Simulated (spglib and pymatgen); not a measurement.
Space group Fd-3m, origin choice 1 (No. 227); a = b = c = 11.201 Å, α = β = γ = 90.00°

```json
[
 {"atom": "Ho", "site": "16d", "symmetry": ".-3m", "x": "0.6250", "y": "0.6250", "z": "0.6250"},
 {"atom": "Cd", "site": "8a", "symmetry": "-43m", "x": "0.0000", "y": "0.0000", "z": "0.0000"},
 {"atom": "S", "site": "32e", "symmetry": ".3m", "x": "0.3824", "y": "0.3824", "z": "0.3824"}
]
```

Problem. Which lines does a powder of this crystal give with Fe Kα radiation (λ = 1.93735 Å)?

Solution. Simulated powder pattern, Fe Kα, λ = 1.93735 Å (kinematic, ideal powder, no thermal factors, no anomalous dispersion; the 30 strongest lines at most, above 1 %, up to 2θ = 90°):

| 2θ (°) | d (Å) | I/Imax (%) | hkl |
|---|---|---|---|
| 17.23 | 6.467 | 22 | (111) |
| 28.32 | 3.960 | 18 | (220) |
| 33.33 | 3.377 | 100 | (311) |
| 34.86 | 3.234 | 18 | (222) |
| 40.48 | 2.800 | 31 | (400) |
| 44.29 | 2.570 | 3.7 | (331) |
| 50.13 | 2.286 | 7.3 | (422) |
| 53.40 | 2.156 | 41 | (511)+(333) |
| 58.58 | 1.980 | 58 | (440) |
| 61.54 | 1.893 | 5.6 | (531) |
| 66.31 | 1.771 | 3.1 | (620) |
| 69.09 | 1.708 | 14 | (533) |
| 70.01 | 1.689 | 10 | (622) |
| 73.62 | 1.617 | 7.2 | (444) |
| 76.28 | 1.569 | 3.3 | (551)+(711) |
| 80.65 | 1.497 | 4.1 | (642) |
| 83.25 | 1.458 | 24 | (731)+(553) |
| 87.55 | 1.400 | 10 | (800) |

The structure is the DFT-relaxed one (GGA, GGA+U or r2SCAN) of Materials Project entry mp-6942. By spglib and pymatgen, symprec 0.01 Å.
